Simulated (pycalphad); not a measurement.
CALPHAD calculation (pycalphad, COST 507 light-alloy database (1999)), 1 atm. These are 1990s assessments: newer ones move some temperatures and phases. Amounts are mole fractions of atoms.

Question: Give the equilibrium state of Sn-0.39Al (at.%) at 340 K.

Answer: bct (Sn), fraction 0.997, with 0.06 Al at.%; fcc, fraction 0.003, with >99.99 Al at.%.
